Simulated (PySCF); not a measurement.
AlCl₂, SMILES [Cl][Al+][Cl], charge +1.

Geometry: ωB97X-D3(BJ)/def2-TZVP. The spin state was assumed, not searched. The isomer is the one that the SMILES or the coordinates give; other isomers of the formula were not compared.

Two levels are set side by side: PBE/def2-TZVPD (PySCF) and M06-2X/def2-TZVPD (PySCF). Same geometry, gas phase. Differences are taken from unrounded values.

```tsv
quantity	PBE
orbital gap (eV)	4.95
highest occupied level (eV)	-14.51
lowest empty level (eV)	-9.56
mean polarisability (bohr³)	44.7
```

Question: These are the PBE values. What does M06-2X give? (An estimate is asked for; the answer gives what the named calculation found.)

Answer: 
| quantity | M06-2X | PBE minus M06-2X |
|---|---|---|
| orbital gap (eV) | 9.12 | -4.17 |
| highest occupied level (eV) | -17.24 | 2.74 |
| lowest empty level (eV) | -8.12 | -1.44 |
| mean polarisability (bohr³) | 42.2 | 2.5 |

Without exact exchange PBE keeps part of each electron's self-repulsion, which lifts occupied levels and narrows the gap. Loosely held outer electrons make PBE densities more polarisable. Differences between two approximate levels are no errors against the true value.

Rough cost on one machine, each run with all the roots and properties that it gave: M06-2X against PBE about 3 times.
